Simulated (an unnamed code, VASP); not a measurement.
# Cross-check of GaB3As4 between VASP and the unnamed code

Wanted: the spread between two codes on one cell, functional and k mesh. The cell is generated by rule, not measured, and may not be a known phase. The cell is taken from a series of runs on this material, whose earlier steps may have relaxed, scaled, displaced or heated it; both programs get it as it stands.

Main program and level: unnamed code; plane waves, with VASP 6.6.1 beside it; LDA.

The structure was built from a prototype and need not be the compound's stable phase.

**1. The starting structure**

Symmetry: P-43m, No. 215, cubic system. Conventional cell: a = 4.962 Å, b = 4.962 Å, c = 4.962 Å, α = 90.00°, β = 90.00°, γ = 90.00°. Nearest to B lie 4 As at 2.11 Å. Nearest to Ga lie 4 As at 2.29 Å. Nearest to As lie 3 B at 2.11 Å and 1 Ga at 2.29 Å. Farther neighbours are not listed.

Coordinates:

```cif
data_structure
_symmetry_space_group_name_H-M 'P-43m'
_symmetry_Int_Tables_number 215
_cell_length_a 4.9622
_cell_length_b 4.9622
_cell_length_c 4.9622
_cell_angle_alpha 90.000
_cell_angle_beta 90.000
_cell_angle_gamma 90.000
_cell_volume 122.19
loop_
_atom_site_label
_atom_site_type_symbol
_atom_site_symmetry_multiplicity
_atom_site_Wyckoff_symbol
_atom_site_fract_x
_atom_site_fract_y
_atom_site_fract_z
_atom_site_occupancy
B1 B 3 d 0.50000 0.00000 0.00000 1
Ga1 Ga 1 b 0.50000 0.50000 0.50000 1
As1 As 4 e 0.76639 0.23361 0.23361 1
```

**2. The unnamed code: relaxation of cell and atoms, LDA**

The unnamed code runs on its PAW soft_1 files.

The relaxed volume is the usual yardstick between codes: in a stiff, nearly cubic crystal its relative difference is about their pressure difference at one cell divided by the bulk modulus.

The input, input.yaml:

```yaml
crystal:
  lattice:
    - [4.9622231958, 0.0, 0.0]
    - [0.0, 4.9622231958, 0.0]
    - [0.0, 0.0, 4.9622231958]
  atoms:
    - { symbol: B, position: [0.0, 0.0, 0.0] }
    - { symbol: B, position: [0.5, 0.5, 0.0] }
    - { symbol: B, position: [0.5, 0.0, 0.5] }
    - { symbol: Ga, position: [0.0, 0.5, 0.5] }
    - { symbol: As, position: [0.2663938956, 0.2336061044, 0.2336061044] }
    - { symbol: As, position: [0.7336061044, 0.7663938956, 0.2336061044] }
    - { symbol: As, position: [0.7336061044, 0.2336061044, 0.7663938956] }
    - { symbol: As, position: [0.2663938956, 0.7663938956, 0.7663938956] }
kpoints:
  mp_grid: { grid: [6, 6, 6] }
hamiltonian:
  xc: lda
  pseudopotentials: { kind: paw, paw: { folder: soft_1 }, xc_functional: pbe }
scf:
  occupations: { method: fixed }
output:
  forces: true
  stress: true
  eigenvalues: true
relax:
  adjacent_minimum: "off"
  f_tol: 0.001
  max_steps: 60
  cell: { stress_tol: 0.01 }
```

Command:

```console
> dft run input.yaml --threads 4 --pin off --max-ram 16384MiB --backend cpu --events-out ev --progress --plain --runs-dir out
```

Numbers of over 12 decimals in the logs are rounded to 6 here.

The log of the run:

```text
Engine: dft, aarch64-unknown-linux-gnu
Pseudopotentials: kind: paw
Pseudopotential: B, paw, valence charge 3, recommended cutoff 420 eV (normal), soft_1/B.paw
Pseudopotential: Ga, paw, valence charge 13, recommended cutoff 420 eV (normal), soft_1/Ga.paw
Pseudopotential: As, paw, valence charge 15, recommended cutoff 420 eV (normal), soft_1/As.paw
Functional definition: SPW92
  exchange = slater_x
  correlation = pw_c
Crystal: 8 atoms, lattice volume = 122.188 Å³
Basis set: ecut = 420 eV, 2373 PW (Γ)
Bands: 50, of which v1, the nominal top of the filled ones, is band 41 counted from 1 (40 counted from 0)
Symmetry: 24 space group operations
Space group: P-43m (ITA 215), of the structure as read, at distance tolerance 5.0e-5 Å
k-points: 20 of 216 (time reversal used)
Non-local potential: B, projectors of the file, l = 0: 2, l = 1: 2, l = 2: 1
Non-local potential: Ga, projectors of the file, l = 0: 2, l = 1: 2, l = 2: 3, l = 3: 1
Non-local potential: As, projectors of the file, l = 0: 2, l = 1: 2, l = 2: 3, l = 3: 1
PAW form: soft (Blöchl's): semilocal exchange-correlation on the pseudo side does not see the compensation charge
PAW frozen core: B, regenerated for the run's functional, and the local potential with it (the file was generated under x = pbe(κ = 0.804, μ = 0.219515), c = pbe(β = 0.066725))
PAW frozen core: Ga, regenerated for the run's functional, and the local potential with it (the file was generated under x = pbe(κ = 0.804, μ = 0.219515), c = pbe(β = 0.066725))
PAW frozen core: As, regenerated for the run's functional, and the local potential with it (the file was generated under x = pbe(κ = 0.804, μ = 0.219515), c = pbe(β = 0.066725))
PAW one-centre angular grid: B, 110 points (default); XC on 64 Gauss nodes
PAW one-centre angular grid: Ga, 590 points (default); XC on 64 Gauss nodes
PAW one-centre angular grid: As, 590 points (default); XC on 64 Gauss nodes
Initial density: superposition of atomic densities (chi_scale 0.1, normalization cell, long waves kept (reshape's long-wave potential 0.02 eV rms))
Initial wavefunctions: pseudopotential atomic-orbital guess
Functional: x = slater, c = lda
SCF iter   1: F=—  HF=-23252.280300 eV  |F-HF|=—  |Δ(HF+E_count)|=         —  Δρ=6.11e-2  dr2=5.41e0  ethr=3.10e-3  ⟨swp⟩=4.5  Hψ=3333  notcnv=0  defer=115
preconditioner: auto → Resta (q_TF=auto, 2.553 Å⁻¹)  ε∞=4.0  [insulator: Δε(μ)=1.013 eV  Ē_g=12.564 eV  n_scr=32 (ndim 8)  ℏωp=21.8 eV  f_vac=0.000  ε∞_Penn≈4.0]
SCF iter   2: F=—  HF=-23250.923510 eV  |F-HF|=—  |Δ(HF+E_count)|=    1.36e0  Δρ=2.91e-2  dr2=1.12e0  ethr=3.10e-3  ⟨swp⟩=2.9  Hψ=1524  notcnv=0  defer=127
SCF iter   3: F=—  HF=-23250.550114 eV  |F-HF|=—  |Δ(HF+E_count)|=   3.73e-1  Δρ=7.77e-3  dr2=8.50e-2  ethr=1.37e-3  ⟨swp⟩=3.7  Hψ=1411  notcnv=0  defer=134
SCF iter   4: F=—  HF=-23250.522871 eV  |F-HF|=—  |Δ(HF+E_count)|=   2.72e-2  Δρ=3.40e-3  dr2=1.14e-2  ethr=1.04e-4  ⟨swp⟩=2.8  Hψ=1822  notcnv=0  defer=135
SCF iter   5: F=—  HF=-23250.517168 eV  |F-HF|=—  |Δ(HF+E_count)|=   5.70e-3  Δρ=1.04e-3  dr2=1.17e-3  ethr=1.39e-5  ⟨swp⟩=3.5  Hψ=1819  notcnv=0  defer=135
SCF iter   6: F=—  HF=-23250.517444 eV  |F-HF|=—  |Δ(HF+E_count)|=   2.76e-4  Δρ=5.79e-4  dr2=2.34e-4  ethr=1.42e-6  ⟨swp⟩=2.0  Hψ=1798  notcnv=0  defer=135
SCF iter   7: F=—  HF=-23250.517319 eV  |F-HF|=—  |Δ(HF+E_count)|=   1.25e-4  Δρ=1.13e-4  dr2=9.71e-6  ethr=2.86e-7  ⟨swp⟩=2.0  Hψ=1753  notcnv=0  defer=126
SCF iter   8: F=—  HF=-23250.517323 eV  |F-HF|=—  |Δ(HF+E_count)|=   3.96e-6  Δρ=2.91e-5  dr2=5.87e-7  ethr=1.18e-8  ⟨swp⟩=2.0  Hψ=1360  notcnv=0  defer=85
SCF iter   9: F=-23250.517323 eV  HF=-23250.517323 eV  |F-HF|=4.99e-9  |Δ(HF+E_count)|=   4.66e-7  Δρ=3.52e-6  dr2=1.34e-8  ethr=1.22e-10  ⟨swp⟩=11.6  Hψ=4980  notcnv=0
SCF 1 converged in 9 iterations: F = -23250.517323 eV  dr2 = 1.34e-8
  greatest PAW one-centre occupation: 0.999 electrons in one spin orbital (limit 2), on the As atom at site 5 (counted from 0), in its partial waves of l = 2
relax step   1: F+E_penalty+E_count = -23250.51732343 eV  Δ(F+E_penalty+E_count) = +0.000e0 eV  max|allowed force component| = 5.599e-4 eV/Å  Δτ_max = 0.0000 Å  P = -0.038 GPa  Ω = 122.188 Å³  (9 SCF iters, dr2 threshold 1.00e-7 eV, accepted)
[...]
relax step   2: F+E_penalty+E_count = -23250.51734081 eV  Δ(F+E_penalty+E_count) = -1.738e-5 eV  max|allowed force component| = 3.450e-5 eV/Å  Δτ_max = 0.0000 Å  P = -0.008 GPa  Ω = 122.159 Å³  energy of the carried Pulay correction = +1.313e-5 eV  (5 SCF iters, dr2 threshold 3.58e-9 eV, accepted)
[...]
relax step   3: F+E_penalty+E_count = -23250.51730231 eV  Δ(F+E_penalty+E_count) = +3.850e-5 eV  max|allowed force component| = 3.395e-5 eV/Å  Δτ_max = 0.0000 Å  P = -0.008 GPa  Ω = 122.159 Å³  stress off target by 8.02e-3 GPa  SCF on the basis re-selected at this cell (its energy is not comparable with the rows above)  (4 SCF iters)
basis re-selected at this cell: Δ(F+E_penalty+E_count) = +3.850e-5 eV, ΔP = -0.000 GPa vs the last step (what re-selecting the basis moved, of the pressure what is left beyond the Pulay correction that the steps carried, after the strain that the cell walked since its last selection, with what the two solves' SCF thresholds leave and, on support functions, any second-order correction that the steps lacked; it is no m [...]
SCF converged after 4 iterations
Free energy (F): -23250.517302 eV
Harris-Foulkes:  -23250.517302 eV  (|F-HF|=7.28e-12)
Internal energy: -23250.517302 eV  (E = F + TS)
E sigma→0 (E₀):  -23250.517302 eV
Fermi energy:    10.273990 eV
--- Per-component energies (eV) ---
  E_band       = -959.890638
  E_kinetic    = 652.866516
  E_local      = -9442.145827  (includes V_loc(G=0)·N_el)
  E_nonlocal   = -1620.776677
  E_hartree    = 5408.028031
  E_xc         = -443.613755
  E_vxc        = -470.340891  (∫ρ·V_xc dr)
  E_paw        = -9862.873706  (= ΣΔE_a)
  E_vpaw       = -895.549629  (= ΣTr[D̂ρ^β])
  E_aug_tail   = -0.000215  (compensation charges beyond the density's cutoff)
  E_ewald      = -7952.168571
  E_core_change = 10.166900  (= ΣΔE_core)
  E_smearing   = -0.000000  (= −TS)
  E_closure    = -0.000000  (closes the sum)
  Σ components = -23250.517302   (vs F -23250.517302, Δ=0.00e0)
--- Forces (eV/Å), atoms counted from 1 ---
  atom   1  B     -0.00000000     0.00000000    -0.00000000
  atom   2  B      0.00000000     0.00000000    -0.00000000
  atom   3  B     -0.00000000     0.00000000    -0.00000000
  atom   4  Ga     0.00000000     0.00000000    -0.00000000
  atom   5  As    -0.00003395     0.00003395     0.00003395
  atom   6  As     0.00003395    -0.00003395     0.00003395
  atom   7  As     0.00003395     0.00003395    -0.00003395
  atom   8  As    -0.00003395    -0.00003395    -0.00003395
  max |Σ_I F_I| component: 1.72e-16 eV/Å
--- Stress (GPa, compression-positive) ---
       -0.008021      -0.000000       0.000000
       -0.000000      -0.008021       0.000000
        0.000000       0.000000      -0.008021
  P = ⅓ Tr σ = -0.0080 GPa (-0.080 kbar)
--- Band table (eV; the first three rows and the last of 20) ---
  k-point 0: bands = [... 37 lower, 6.2729, 10.2740, 10.2740, 10.2740, 10.7032, 11.1243, 11.1243, 11.1243, ... 5 higher]
  k-point 1: bands = [... 37 lower, 6.3819, 9.3841, 9.7218, 9.7218, 11.0322, 11.2968, 11.8028, 11.8028, ... 5 higher]
  k-point 2: bands = [... 37 lower, 6.7513, 7.7501, 8.7751, 8.7751, 11.1469, 12.0482, 12.5989, 13.4429, ... 5 higher]
  k-point 19: bands = [... 37 lower, 8.1245, 9.1884, 9.1884, 9.1884, 11.8195, 11.8195, 11.8195, 12.6910, ... 5 higher]
--- Relaxed structure (2 steps of the walk, 2 accepted, 1 SCFs on fresh bases) ---
  F+E_penalty+E_count = -23250.51730231 eV   max|allowed force component| = 3.395e-5 eV/Å   (the final SCF, on the basis selected at the relaxed cell)
  cell:  # Å, volume = 122.1585 Å³
    - [4.961823, 0, 0]
    - [0, 4.961823, 0]
    - [0, 0, 4.961823]
  atoms:
    - { symbol: B, position: [0, 0, 0] }
    - { symbol: B, position: [0.5, 0.5, 0] }
    - { symbol: B, position: [0.5, 0, 0.5] }
    - { symbol: Ga, position: [0, 0.5, 0.5] }
    - { symbol: As, position: [0.266392, 0.233608, 0.233608] }
    - { symbol: As, position: [0.733608, 0.766392, 0.233608] }
    - { symbol: As, position: [0.733608, 0.233608, 0.766392] }
    - { symbol: As, position: [0.266392, 0.766392, 0.766392] }
```

The job ended after 11 s (4 threads of Arm Neoverse V1, shared host; peak memory 0.46 GiB).

Reading the cycles: dr2 is the Hartree energy of the density residual (eV), the measure of convergence; HF is the Harris–Foulkes estimate of the energy, which meets the free energy F at convergence.

(Part 1 of 2 ends here.)

[Lines on the potential files, build, host, timing and source positions are cut from VASP's logs without a mark.]

[Logs are printed without paths, hosts, clocks, repeated set-up lines and the standing remarks that a program may print on its own settings, such as how far it seeks lower states.]

[Hosts, paths, dates, database ids (printed as entryN), source tags and the programs' standing remarks are cut or masked in the printed files.]

[VASP runs that did not converge can be left out without a line of their own.]
